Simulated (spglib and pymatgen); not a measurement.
Total pair distribution g(r) of the ideal crystal, all pairs weighted alike, broadened by a Gaussian of σ = 0.08 Å:

```
r (Å)  g(r)
-----  ----
2.2    0.00
2.3    0.03
2.4    0.53
2.5    2.26
2.6    3.38
2.7    3.88
2.8    3.34
2.9    1.64
3.0    1.01
3.1    1.10
3.2    0.97
3.3    0.65
3.4    0.73
3.5    0.50
3.6    0.32
3.7    0.21
3.8    0.04
3.9    0.02
4.0    0.09
4.1    0.19
4.2    0.67
4.3    1.79
4.4    2.51
4.5    2.25
4.6    1.14
4.7    0.47
4.8    0.62
4.9    0.94
5.0    1.11
5.1    1.43
5.2    1.60
5.3    1.19
5.4    1.04
5.5    1.08
5.6    0.95
5.7    0.86
5.8    1.00
5.9    1.09
6.0    0.81
```

Question: To which candidate does the pair distribution belong?
A. Yb(Al5Fe)2, Cmcm (No. 63), a = 8.9512 Å, b = 10.1647 Å, c = 8.9842 Å, α = β = γ = 90.00°
B. Yb(Al2Fe)4, I4/mmm (No. 139), a = b = 8.6719 Å, c = 5.0307 Å, α = β = γ = 90.00°
C. Yb4(FeB2)3, R-3m, hexagonal axes (No. 166), a = b = 5.5319 Å, c = 22.0891 Å, α = β = 90.00°, γ = 120.00°
D. Yb(FeGe)2, I4/mmm (No. 139), a = b = 3.8913 Å, c = 10.7067 Å, α = β = γ = 90.00°

Answer: A, Yb(Al5Fe)2, Cmcm (No. 63), a = 8.9512 Å, b = 10.1647 Å, c = 8.9842 Å, α = β = γ = 90.00°

Other candidates: Yb(Al2Fe)4, DFT-relaxed, Materials Project mp-1104202; Yb4(FeB2)3, DFT-relaxed, Materials Project mp-1104794; Yb(FeGe)2, DFT-relaxed, Materials Project mp-20510.

Structure: Materials Project mp-12789, relaxed with DFT. (spglib and pymatgen; tolerance 0.01 Å.)
